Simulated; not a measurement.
DFT, PBE, plane waves, the program's default PAW files: Cu3Sn, atoms displaced (from the phase in space group 194, mp-13138) (Cu6Sn2), 8 atoms. Basis and mesh were picked for this test and aren't claimed converged.

```
Item                                                      Result
------------------------------  --------------------------------
cell                            5.51, 5.51, 4.27 Å; 90, 90, 120°
distance to the nearest atom                      2.53 to 2.64 Å
task                                                single point
k mesh                                                     6×6×6
hamiltonian.xc                                               pbe
kind of files                                                paw
scf.occupations.method                               fermi_dirac
scf.occupations.width                                     0.1 eV
output.forces                                               true
binding of workers (--pin)                                   off
k-point pools (--kpoint-pools)                                 1
memory maximum (--max-ram)                                  8GiB
accuracy                                        medium (default)
basis.precision                                   auto (default)
basis.xc_grid                                        2 (default)
scf.eigensolver.kind                              auto (default)
scf.convergence.dr2_threshold              1.12209e-07 (default)
scf.lower_state_search                           light (default)
k-points after symmetry                                      112
bands at the start                                            80
electrons                                                    142
plane waves at Γ                                            2205
cutoff (eV)                                                  420
FFT grid                                                40×40×30
symmetry operations                                            1
```

Settings of this run: scf.mixing.algorithm = anderson, scf.mixing.preconditioner = auto, scf.mixing.ndim = 1, scf.algorithm = auto; 4 threads.

```
iteration  dr2 (eV)     Hψ
---------  --------  -----
1           3.38e-3  31763
2           1.16e-3  18514
3           1.10e-3  16547
4           5.66e-4  15684
5           4.84e-4  16550
6           4.12e-4  16433
7           3.94e-4  16552
8           4.55e-4  16376
9           5.38e-4  16538
10          7.00e-4  16788
11          9.20e-4  16715
12          1.24e-3  16852
13          1.69e-3  16905
14          2.32e-3  16896
…                 …      …
19          1.18e-2  20300
20          1.63e-2  20973
21          2.28e-2  21455
22          3.16e-2  21587
23          4.43e-2  22080
24          6.13e-2  25778
25          8.62e-2  25458
26          1.19e-1  28931
…                 …      …
30          4.54e-1  32003
31          6.49e-1  43085
32          2.18e-1  75414
33          2.11e-3  44745
34          6.98e-6  30688
35          6.35e-8  40055
36          1.85e-9  33347
37          1.85e-9  32674
```

It converged after 37 SCF iterations (all cycles of the run, searches included).

**Question.** The cycle is slow. Which setting should be changed?

**Answer.** One answer among several that fit: scf.mixing.ndim = not set (10 SCF iterations (all cycles of the run, searches included)) or scf.mixing.ndim = 4 (10 SCF iterations (all cycles of the run, searches included)) or scf.mixing.ndim = 16 (11 SCF iterations (all cycles of the run, searches included)), all else kept. With more settings changed, the fewest of all runs of this system: scf.mixing.algorithm = auto (default), scf.mixing.ndim = not set, scf.algorithm = direct_min (6). The first change moves the result by: energy under 0.001 meV/atom, forces (largest component) 0.013 meV/Å. Counts are of single runs.

Keys are those of the program.
